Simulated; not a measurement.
# Se on Ni(110): change of the work function, part 2 of 6

How does Se on the longbridge site change the work function of Ni(110) as the layer fills?

Plane-wave DFT, PBE, built-in PAW (the session's first sound run).

So far, work function, upper face (eV): step 2 (the clean slab) 4.57.

### Step 3. The covered slab, k-mesh 5×6×1, coverage 0.25 ML

System of this step: Se/Ni(110). The cell holds 21 atoms: 20 Ni and 1 Se. Cell: a = 7.040 Å, b = 4.978 Å, c = 24.723 Å, α = 90.0°, β = 90.0°, γ = 90.0°. Vacuum lies along c.

The clean slab as it ended is repeated in the plane and the adsorbate is set on one face; the cell's size fixes the coverage, and the k-mesh shrinks with it to keep the sampling density about even. Adsorbate and upper layers relax, since the dipole depends on the height.

The input, input.yaml:

```yaml
crystal:
  lattice:
    - [7.04, 0.0, 0.0]
    - [0.0, 4.9780317396, 0.0]
    - [0.0, 0.0, 24.7232549316]
  atoms:
    - { symbol: Ni, position: [0.0, 0.0, 0.3640297374], spin: 0.8 }
    - { symbol: Ni, position: [0.25, 0.25, 0.4143672814], spin: 0.69 }
    - { symbol: Ni, position: [0.0, 0.0, 0.4633975924], spin: 0.72 }
    - { symbol: Ni, position: [0.25, 0.25, 0.516464493], spin: 0.69 }
    - { symbol: Ni, position: [0.0, 0.0, 0.5606652443], spin: 0.8 }
    - { symbol: Ni, position: [0.0, 0.5, 0.3640297374], spin: 0.8 }
    - { symbol: Ni, position: [0.25, 0.75, 0.4143672814], spin: 0.69 }
    - { symbol: Ni, position: [0.0, 0.5, 0.4633975924], spin: 0.72 }
    - { symbol: Ni, position: [0.25, 0.75, 0.516464493], spin: 0.69 }
    - { symbol: Ni, position: [0.0, 0.5, 0.5606652443], spin: 0.8 }
    - { symbol: Ni, position: [0.5, 0.0, 0.3640297374], spin: 0.8 }
    - { symbol: Ni, position: [0.75, 0.25, 0.4143672814], spin: 0.69 }
    - { symbol: Ni, position: [0.5, 0.0, 0.4633975924], spin: 0.72 }
    - { symbol: Ni, position: [0.75, 0.25, 0.516464493], spin: 0.69 }
    - { symbol: Ni, position: [0.5, 0.0, 0.5606652443], spin: 0.8 }
    - { symbol: Ni, position: [0.5, 0.5, 0.3640297374], spin: 0.8 }
    - { symbol: Ni, position: [0.75, 0.75, 0.4143672814], spin: 0.69 }
    - { symbol: Ni, position: [0.5, 0.5, 0.4633975924], spin: 0.72 }
    - { symbol: Ni, position: [0.75, 0.75, 0.516464493], spin: 0.69 }
    - { symbol: Ni, position: [0.5, 0.5, 0.5606652443], spin: 0.8 }
    - { symbol: Se, position: [0.25, 0.0, 0.6359702626] }
magnetization:
  spin_polarized: true
kpoints:
  mp_grid: { grid: [5, 6, 1] }
hamiltonian:
  xc: pbe
scf:
  occupations: { method: fermi_dirac, width: 0.1 }
  convergence: { dr2_threshold: 1.0e-08 }
efield:
  axis: 3
  dipole_correction: true
  ramp_position: 0.97
  ramp_width: 0.06
relax:
  f_tol: 0.02
  max_steps: 60
  constraints: [{ sites: [0, 1, 5, 6, 10, 11, 15, 16] }]
output:
  bader: true
  dos: { projected: true, e_range: [-8, 4] }
  write_potential: true
  write_density: true
  volumetric_format: npy
  elf: true
```

On the command line:

```console
> dft run input.yaml --threads 4 --pin off --max-ram 12288MiB --backend cpu --events-out ev --progress --plain --runs-dir out
```

Numbers of over 12 decimals in the logs are rounded to 6 here.

The log of the run:

```text
[...]
Crystal: 21 atoms, lattice volume = 866.435 Å³
Basis set: ecut = 420 eV, 16973 PW (Γ), exchange–correlation on 96×72×360 points (8 copies of the dense FFT grid, shifted against one another)
Bands: 235, of which v1, the nominal top of the filled ones, is band 188 counted from 1 (187 counted from 0)
Symmetry: 4 space group operations
k-points: 12 of 30
[...]
Starting moments: Σ|m| = 14.8 μB on 20 of 21 sites
[...]
SCF iter   1: F=—  HF=-122235.141919 eV  |F-HF|=—  |Δ(HF+E_count)|=         —  Δρ=2.07e-2 (↑1.44e-2 ↓2.07e-2)  dr2=3.09e1  dr2_m=1.10e0  M=15.454 μB ∫|m|=16.161 μB  β_m=1.00  ethr=3.10e-3  p=-0.000 e·Å  D=-5.71e-7 V/Å  ΔV_dip=0.00 eV  dr2_dipole=6.99e-1  V_vac-E_F(+/−)=6.98/6.98 eV  ⟨swp⟩=12.2  Hψ=31831  notcnv=0  defer=296
[...]
SCF iter  17: F=-122255.106602 eV  HF=-122255.106602 eV  |F-HF|=8.29e-10  |Δ(HF+E_count)|=   1.62e-8  Δρ=8.44e-7 (↑2.77e-7 ↓8.44e-7)  dr2=7.69e-9  dr2_m=8.78e-10  M=14.043 μB ∫|m|=15.860 μB  ethr=1.41e-12  p=-0.160 e·Å  D=-3.34e-2 V/Å  ΔV_dip=0.83 eV  dr2_dipole=4.76e-10  V_vac-E_F(+/−)=5.29/4.47 eV  ⟨swp⟩=14.2  Hψ=44919  notcnv=0
SCF 1 converged in 17 iterations: F = -122255.106602 eV  dr2 = 7.69e-9
[...]
relax step   1: F+E_penalty+E_count = -122255.10660229 eV  Δ(F+E_penalty+E_count) = +0.000e0 eV  max|allowed force component| = 2.364e0 eV/Å  Δτ_max = 0.0000 Å  (17 SCF iters, accepted)
[...]
SCF iter  16: F=-122255.566218 eV  HF=-122255.566218 eV  |F-HF|=3.61e-9  |Δ(HF+E_count)|=   2.92e-9  Δρ=3.53e-7 (↑4.81e-8 ↓3.53e-7)  dr2=3.41e-9  dr2_m=2.20e-10  M=13.919 μB ∫|m|=15.696 μB  ethr=1.00e-12  p=-0.116 e·Å  D=-2.43e-2 V/Å  ΔV_dip=0.60 eV  dr2_dipole=7.51e-10  V_vac-E_F(+/−)=5.08/4.48 eV  ⟨swp⟩=11.5  Hψ=34628  notcnv=0
SCF 2 converged in 16 iterations: F = -122255.566218 eV  dr2 = 3.41e-9
[...]
relax step   2: F+E_penalty+E_count = -122255.56621755 eV  Δ(F+E_penalty+E_count) = -4.596e-1 eV  max|allowed force component| = 1.573e0 eV/Å  Δτ_max = 0.1944 Å  (16 SCF iters, accepted)
SCF iter   1: F=—  HF=-122255.804254 eV  |F-HF|=—  |Δ(HF+E_count)|=         —  Δρ=2.71e-3 (↑2.38e-3 ↓2.71e-3)  dr2=2.03e-1  dr2_m=2.76e-2  M=13.681 μB ∫|m|=15.431 μB  β_m=1.00  ethr=4.76e-4  p=-0.116 e·Å  D=-2.43e-2 V/Å  ΔV_dip=0.60 eV  dr2_dipole=4.81e-2  V_vac-E_F(+/−)=5.06/4.46 eV  ⟨swp⟩=4.3  Hψ=14164  notcnv=0  defer=568
[...]
SCF iter  14: F=-122255.790858 eV  HF=-122255.790858 eV  |F-HF|=1.15e-9  |Δ(HF+E_count)|=   5.60e-9  Δρ=5.52e-7 (↑2.11e-7 ↓5.52e-7)  dr2=3.15e-9  dr2_m=3.17e-10  M=13.734 μB ∫|m|=15.462 μB  ethr=1.15e-12  p=-0.078 e·Å  D=-1.62e-2 V/Å  ΔV_dip=0.40 eV  dr2_dipole=3.28e-12  V_vac-E_F(+/−)=4.89/4.48 eV  ⟨swp⟩=11.3  Hψ=40536  notcnv=0
SCF 3 converged in 14 iterations: F = -122255.790858 eV  dr2 = 3.15e-9
relax step   3: F+E_penalty+E_count = -122255.79085843 eV  Δ(F+E_penalty+E_count) = -2.246e-1 eV  max|allowed force component| = 3.216e-1 eV/Å  Δτ_max = 0.1949 Å  (14 SCF iters, accepted)
[...]
relax step   4: F+E_penalty+E_count = -122255.83574095 eV  Δ(F+E_penalty+E_count) = -4.488e-2 eV  max|allowed force component| = 2.331e-1 eV/Å  Δτ_max = 0.0969 Å  (14 SCF iters, accepted)
[...]
relax step   5: F+E_penalty+E_count = -122255.89167738 eV  Δ(F+E_penalty+E_count) = -5.594e-2 eV  max|allowed force component| = 1.222e-1 eV/Å  Δτ_max = 0.1896 Å  (14 SCF iters, accepted)
[...]
relax step   6: F+E_penalty+E_count = -122255.89713207 eV  Δ(F+E_penalty+E_count) = -5.455e-3 eV  max|allowed force component| = 8.882e-2 eV/Å  Δτ_max = 0.0436 Å  (14 SCF iters, accepted)
SCF iter   1: F=—  HF=-122255.898977 eV  |F-HF|=—  |Δ(HF+E_count)|=         —  Δρ=5.49e-4 (↑3.65e-4 ↓5.49e-4)  dr2=4.40e-3  dr2_m=5.94e-4  M=13.677 μB ∫|m|=15.321 μB  β_m=1.00  ethr=8.04e-6  p=-0.036 e·Å  D=-7.55e-3 V/Å  ΔV_dip=0.19 eV  dr2_dipole=3.60e-4  V_vac-E_F(+/−)=4.68/4.49 eV  ⟨swp⟩=3.0  Hψ=11462  notcnv=0  defer=602
[...]
SCF iter  12: F=-122255.898932 eV  HF=-122255.898932 eV  |F-HF|=1.00e-9  |Δ(HF+E_count)|=   7.03e-9  Δρ=8.54e-7 (↑2.03e-7 ↓8.54e-7)  dr2=7.98e-9  dr2_m=1.39e-9  M=13.665 μB ∫|m|=15.308 μB  ethr=1.33e-12  p=-0.036 e·Å  D=-7.58e-3 V/Å  ΔV_dip=0.19 eV  dr2_dipole=5.22e-11  V_vac-E_F(+/−)=4.68/4.49 eV  ⟨swp⟩=10.0  Hψ=40586  notcnv=0
SCF 7 converged in 12 iterations: F = -122255.898932 eV  dr2 = 7.98e-9
relax step   7: F+E_penalty+E_count = -122255.89893151 eV  Δ(F+E_penalty+E_count) = -1.799e-3 eV  max|allowed force component| = 8.722e-3 eV/Å  Δτ_max = 0.0163 Å  (12 SCF iters, accepted)
NSCF: frozen V_eff on 12 k-points
[...]
SCF converged after 12 iterations
Magnetization: 13.6650 μB (194.8325 up, 181.1675 down)
Absolute magnetization: 15.3162 μB (∫|ρ↑−ρ↓|, with the PAW one-centre terms)
[...]
Per-site moments (μB) at R_I (Å): [(0.810023, 1.013563), (0.678570, 1.008603), (0.709952, 1.013563), (0.649808, 1.020274), (0.548420, 0.928957), (0.804800, 1.016172), (0.678570, 1.008603), (0.738778, 1.003718), (0.649808, 1.020274), (0.755802, 0.987124), (0.810023, 1.013563), (0.708484, 1.004213), (0.709952, 1.013563), (0.655675, 0.976103), (0.548420, 0.928957), (0.804800, 1.016172), (0.708484, 1.004213), (0.738778, 1.003718), (0.655675, 0.976103), (0.755802, 0.987124), (0.061811, 0.928957)]
Free energy (F): -122255.898932 eV
[...]
Internal energy: -122254.676555 eV  (E = F + TS)
E sigma→0 (E₀):  -122255.287743 eV
Entropy (-TS):   -1.222377 eV (-58.208 meV/atom)
Fermi energy:    1.541013 eV
Dipole field:    D = -0.007586 V/Å  (p = -0.036325 e·Å, saw-weighted, corrected)
Work function:   Φ+ = 4.6797 eV   Φ− = 4.4922 eV
[...]
--- Forces (eV/Å), atoms counted from 1 ---
  atom   1  Ni    -0.00637533     0.00000000     0.57867630
  atom   2  Ni     0.00000000    -0.03615747    -0.48567750
  atom   3  Ni    -0.00590640     0.00000000    -0.00219701
  atom   4  Ni     0.00000000    -0.00571743     0.00271134
  atom   5  Ni     0.00001467     0.00000000    -0.00872235
  atom   6  Ni    -0.01610108     0.00000000     0.58163136
  atom   7  Ni     0.00000000     0.03615747    -0.48567750
  atom   8  Ni    -0.00735786     0.00000000     0.00796539
  atom   9  Ni     0.00000000     0.00571743     0.00271134
  atom  10  Ni    -0.00458408     0.00000000     0.00491945
  atom  11  Ni     0.00637533     0.00000000     0.57867630
  atom  12  Ni     0.00000000     0.04479941    -0.67493053
  atom  13  Ni     0.00590640     0.00000000    -0.00219701
  atom  14  Ni     0.00000000    -0.00276694    -0.00505830
  atom  15  Ni    -0.00001467     0.00000000    -0.00872235
  atom  16  Ni     0.01610108     0.00000000     0.58163136
  atom  17  Ni     0.00000000    -0.04479941    -0.67493053
  atom  18  Ni     0.00735786     0.00000000     0.00796539
  atom  19  Ni     0.00000000     0.00276694    -0.00505830
  atom  20  Ni     0.00458408     0.00000000     0.00491945
  atom  21  Se     0.00000000     0.00000000     0.00138271
  max |Σ_I F_I| component: 1.90e-5 eV/Å
--- Band table (eV; the first three rows and the last of 24) ---
  k-point 0 ↑: bands = [... 184 lower, 0.9123, 0.9298, 0.9496, 0.9647, 0.9710, 0.9767, 0.9888, 1.0354, ... 43 higher]
  k-point 1 ↑: bands = [... 184 lower, 0.8510, 0.8715, 0.9132, 0.9156, 0.9474, 0.9677, 1.0078, 1.1353, ... 43 higher]
  k-point 2 ↑: bands = [... 184 lower, 0.7763, 0.8188, 0.8295, 0.8957, 0.9711, 0.9804, 0.9971, 1.0208, ... 43 higher]
  k-point 11 ↓: bands = [... 184 lower, 1.5987, 1.6142, 1.6507, 1.6845, 1.7102, 1.7428, 1.7632, 1.7766, ... 43 higher]
--- Relaxed structure (7 steps of the walk, 7 accepted, 0 SCFs on fresh bases) ---
  F+E_penalty+E_count = -122255.89893151 eV   max|allowed force component| = 8.722e-3 eV/Å
  atoms:
    - { symbol: Ni, position: [0.0, 0.0, 0.3640297374] }
    - { symbol: Ni, position: [0.25, 0.25, 0.414367] }
    - { symbol: Ni, position: [0.0020674, 0.0, 0.463413] }
    - { symbol: Ni, position: [0.25, 0.250901, 0.518967] }
    - { symbol: Ni, position: [-0.026191, 0.0, 0.562555] }
    - { symbol: Ni, position: [0.0, 0.5, 0.3640297374] }
    - { symbol: Ni, position: [0.25, 0.750000, 0.414367] }
    - { symbol: Ni, position: [0.00624232, 0.5, 0.463655] }
    - { symbol: Ni, position: [0.25, 0.749099, 0.518967] }
    - { symbol: Ni, position: [-0.013953, 0.5, 0.561906] }
    - { symbol: Ni, position: [0.5, 0.0, 0.3640297374] }
    - { symbol: Ni, position: [0.750000, 0.25, 0.414367] }
    - { symbol: Ni, position: [0.497933, 0.0, 0.463413] }
    - { symbol: Ni, position: [0.750000, 0.254544, 0.512831] }
    - { symbol: Ni, position: [0.526191, 0.0, 0.562555] }
    - { symbol: Ni, position: [0.5, 0.5, 0.3640297374] }
    - { symbol: Ni, position: [0.750000, 0.750000, 0.414367] }
    - { symbol: Ni, position: [0.493758, 0.5, 0.463655] }
    - { symbol: Ni, position: [0.750000, 0.745456, 0.512831] }
    - { symbol: Ni, position: [0.513953, 0.5, 0.561906] }
    - { symbol: Se, position: [0.25, 0.0, 0.608511] }
--- Bader charges: 21 sites ---
  site symbol  charge [e]  shift [e]    m [muB]
     0     Ni      0.0117     0.0002     0.7989
     1     Ni     -0.0278     0.0002     0.6349
     2     Ni      0.0285     0.0001     0.6720
     3     Ni      0.0753     0.0011     0.6159
     4     Ni      0.0437     0.0001     0.5304
     5     Ni      0.0076     0.0003     0.7946
     6     Ni     -0.0277     0.0002     0.6349
     7     Ni      0.0232     0.0000     0.7010
     8     Ni      0.0753     0.0011     0.6159
     9     Ni      0.0857     0.0000     0.7458
    10     Ni      0.0117     0.0002     0.7989
    11     Ni     -0.0175     0.0003     0.6627
    12     Ni      0.0285     0.0001     0.6720
    13     Ni     -0.0517     0.0001     0.6165
    14     Ni      0.0437     0.0001     0.5304
    15     Ni      0.0076     0.0003     0.7946
    16     Ni     -0.0175     0.0003     0.6627
    17     Ni      0.0232     0.0000     0.7010
    18     Ni     -0.0517     0.0001     0.6165
    19     Ni      0.0857     0.0000     0.7458
    20     Se     -0.3576     0.0020     0.1197
  estimated error of the sums over rays = 5.1e-4 e
```

Elapsed: 46 min, on 4 threads of Arm Neoverse V1, shared host; peak memory 6.7 GiB.

Relaxation path:

```
step  energy less that of the first step (eV)  largest force component (eV/Å)
   1                                   0.0000                          2.3636
   2                                  -0.4596                          1.5732
   3                                  -0.6843                          0.3216
   4                                  -0.7291                          0.2331
   5                                  -0.7851                          0.1222
   6                                  -0.7905                          0.0888
   7                                  -0.7923                          0.0087
```

Forces are held to the 4 operations that the run works with; a distortion that breaks them can't arise in this run.

The atoms that moved most (Å):

```
atom      dx      dy      dz  length
Se21   0.000   0.000  -0.679   0.679
Ni15   0.184   0.000   0.047   0.190
 Ni5  -0.184   0.000   0.047   0.190
Ni20   0.098   0.000   0.031   0.103
Ni10  -0.098   0.000   0.031   0.103
Ni19   0.000  -0.023  -0.090   0.093
Ni14   0.000   0.023  -0.090   0.093
 Ni4   0.000   0.004   0.062   0.062
```

Final coordinates:

```xyz
21
Lattice="7.0400 0.0000 0.0000 0.0000 4.9780 0.0000 0.0000 0.0000 24.7233" Properties=species:S:1:pos:R:3
Ni    0.0000    0.0000    9.0000
Ni    1.7600    1.2445   10.2445
Ni    0.0146    0.0000   11.4571
Ni    1.7600    1.2490   12.8306
Ni   -0.1844    0.0000   13.9082
Ni    0.0000    2.4890    9.0000
Ni    1.7600    3.7335   10.2445
Ni    0.0439    2.4890   11.4631
Ni    1.7600    3.7290   12.8306
Ni   -0.0982    2.4890   13.8922
Ni    3.5200    0.0000    9.0000
Ni    5.2800    1.2445   10.2445
Ni    3.5054    0.0000   11.4571
Ni    5.2800    1.2671   12.6789
Ni    3.7044    0.0000   13.9082
Ni    3.5200    2.4890    9.0000
Ni    5.2800    3.7335   10.2445
Ni    3.4761    2.4890   11.4631
Ni    5.2800    3.7109   12.6789
Ni    3.6182    2.4890   13.8922
Se    1.7600    0.0000   15.0444
```

This step gave:

```yaml
energy_at_zero_smearing: -122255.2877 eV
total_moment: 13.67 μB
work_function_upper_face: 4.680 eV
dipole_along_the_normal: -0.03632 e·Å
step_between_the_vacuum_levels: 0.1876 eV
```

Running mean over 1.245 Å of the planar mean; the ramp of the sawtooth is left out. The electron's electrostatic potential energy less the Fermi level by z:

z (Å), electron's electrostatic potential energy less the Fermi level (eV) and a bar from the least value:
```
      3.5        4.5 ##############################
      4.0        4.5 ##############################
      4.5        4.5 ##############################
      5.0        4.5 ##############################
      5.5        4.5 ##############################
      6.0        4.5 ##############################
      6.5        4.4 ##############################
      7.0        4.2 #############################
      7.5        3.6 ############################
      8.0        0.9 #######################
      8.5       -4.7 ############
      9.0       -9.0 ####
      9.5      -10.1 ##
     10.0      -10.3 ##
     10.5      -10.6 #
     11.0      -10.7 #
     11.5      -10.3 ##
     12.0       -9.9 ###
     12.5      -10.1 ##
     13.0      -11.1 
     13.5      -11.4 
     14.0       -9.8 ###
     14.5       -5.3 ###########
     15.0       -0.5 ####################
     15.5        2.0 #########################
     16.0        3.4 ############################
     16.5        4.3 #############################
     17.0        4.6 ##############################
     17.5        4.7 ##############################
     18.0        4.7 ##############################
     18.5        4.7 ##############################
     19.0        4.7 ##############################
     19.5        4.7 ##############################
     20.0        4.7 ##############################
     20.5        4.7 ##############################
     21.0        4.7 ##############################
     21.5        4.7 ##############################
```

The density of states has structure finer than the step of the table below, so its rows give means over 0.25 eV, whole bins alone (the curve runs from -8 to 1.98 eV). Peaks (eV: height): total -2.260: 64.8, -1.980: 65.3, -1.530: 75.1, -1.470: 67.7, -1.410: 81.5, -0.720: 89.6, -0.630: 83.2; up -2.950: 46.5, -2.590: 38.3, -2.230: 43.3, -1.530: 37.7, -0.870: 44.9, -0.720: 60.5, -0.630: 51.5; down -1.710: 41.4, -1.530: 37.3, -1.410: 47.8, -0.120: 37.0, -0.030: 42.1, 0.060: 36.6, 0.210: 45.9.

The density of states by energy, zero at the Fermi level; means over each step; values in states/eV a cell:

```
energy (eV)  total     up   down
      -7.75   1.93  0.974  0.957
      -7.50   1.20  0.610  0.594
      -7.25   1.55  0.771  0.778
      -7.00   1.72  0.882  0.841
      -6.75   1.85  0.934  0.920
      -6.50   2.48   1.25   1.23
      -6.25   2.00   1.02  0.980
      -6.00   4.18   2.22   1.96
      -5.75   4.92   2.57   2.35
      -5.50   6.11   3.10   3.01
      -5.25   4.38   2.72   1.66
      -5.00   8.05   4.44   3.61
      -4.75   8.97   4.95   4.03
      -4.50   12.2   8.55   3.70
      -4.25   15.4   9.68   5.70
      -4.00   23.0   14.5   8.49
      -3.75   26.5   17.9   8.63
      -3.50   30.7   19.4   11.3
      -3.25   27.0   12.8   14.2
      -3.00   42.5   24.4   18.1
      -2.75   37.1   23.3   13.8
      -2.50   45.3   27.7   17.5
      -2.25   54.2   33.3   21.0
      -2.00   50.6   27.2   23.4
      -1.75   48.0   21.1   26.9
      -1.50   63.9   32.5   31.4
      -1.25   55.6   30.7   24.9
      -1.00   57.6   33.8   23.8
      -0.75   72.6   43.8   28.8
      -0.50   48.9   20.5   28.3
      -0.25   33.4   4.37   29.1
       0.00   39.3   5.41   33.9
       0.25   34.2   2.94   31.2
       0.50   8.46   3.16   5.31
       0.75   8.57   3.86   4.70
       1.00   7.36   3.17   4.19
       1.25   6.65   2.97   3.68
       1.50   7.04   3.52   3.53
       1.75   7.70   3.62   4.07
```

Projected DOS per atom over height of the atomic layer and energy from the Fermi level. Layers: Ni4 Ni4 Ni4 Ni4 Ni4 Se from below.

Ten even steps from '0' (0.02 states/eV) to '9' (4.08 states/eV), each cell a mean:
```
000000
000000
000000
222221
543441
655571
966680
867570
654561
565551
454531
244431
134322
123213
011103
000003
000001
000000
000000
000000
000000
000000
```
Columns: height of the atomic layer (Å) from 9 to 15.0 (not evenly spaced); rows upwards: energy from the Fermi level (eV) from -7.96 to 1.95.

Projected DOS per atom, spin up over height of the atomic layer and energy from the Fermi level. Layers: Ni4 Ni4 Ni4 Ni4 Ni4 Se from below.

Values in states/eV, 22 rows by 6 columns, each cell a mean:
```
0.13 0.10 0.08 0.10 0.13 0.14
0.11 0.15 0.10 0.12 0.11 0.14
0.13 0.12 0.11 0.12 0.14 0.19
0.12 0.11 0.11 0.11 0.15 0.19
0.18 0.19 0.19 0.18 0.21 0.32
0.99 1.07 1.12 1.20 1.20 0.51
2.35 1.77 1.45 1.63 2.07 0.17
2.20 1.20 1.47 1.10 1.83 0.18
1.46 1.05 0.84 1.08 1.33 0.19
1.53 1.52 1.58 1.43 1.35 0.25
1.24 1.24 0.99 1.22 1.07 0.32
0.62 0.98 0.71 0.86 0.66 0.20
0.45 1.02 1.24 1.08 0.70 0.49
0.32 0.58 0.87 0.58 0.31 0.58
0.13 0.34 0.44 0.38 0.23 0.72
0.08 0.17 0.20 0.24 0.17 0.75
0.07 0.13 0.09 0.15 0.13 0.42
0.07 0.11 0.10 0.11 0.10 0.20
0.02 0.06 0.09 0.07 0.04 0.05
0.01 0.05 0.08 0.05 0.02 0.03
0.01 0.04 0.06 0.04 0.02 0.02
0.01 0.05 0.08 0.05 0.02 0.02
```
Columns: height of the atomic layer (Å) from 9 to 15.0 (not evenly spaced); rows upwards: energy from the Fermi level (eV) from -7.96 to 1.95.

Projected DOS per atom, spin down over height of the atomic layer and energy from the Fermi level. Layers: Ni4 Ni4 Ni4 Ni4 Ni4 Se from below.

Ten even steps from '0' (0.01 states/eV) to '9' (2.07 states/eV), each cell a mean:
```
000000
000000
000001
434332
975771
856580
844470
666660
555651
453441
243420
134421
122212
012113
000103
000002
000001
000000
000000
000000
000000
000000
```
Columns: height of the atomic layer (Å) from 9 to 15.0 (not evenly spaced); rows upwards: energy from the Fermi level (eV) from -7.96 to 1.95.

Site moment by atom:

```
atom  site moment (μB)
 Ni1             0.810
 Ni2             0.679
 Ni3             0.710
 Ni4             0.650
 Ni5             0.548
 Ni6             0.805
 Ni7             0.679
 Ni8             0.739
 Ni9             0.650
Ni10             0.756
Ni11             0.810
Ni12             0.708
Ni13             0.710
Ni14             0.656
Ni15             0.548
Ni16             0.805
Ni17             0.708
Ni18             0.739
Ni19             0.656
Ni20             0.756
Se21             0.062
```

(Part 2 of 6 ends here.)

[Logs are printed without paths, hosts, clocks, repeated set-up lines and the standing remarks that a program may print on its own settings, such as how far it seeks lower states.]

[Hosts, paths, dates, database ids (printed as entryN), source tags and the programs' standing remarks are cut or masked in the printed files.]

[Maps of the electrostatic potential energy from the program leave out the sawtooth potential of an applied field or a dipole correction, so their vacuum need not be flat; planar profiles and work functions include it.]
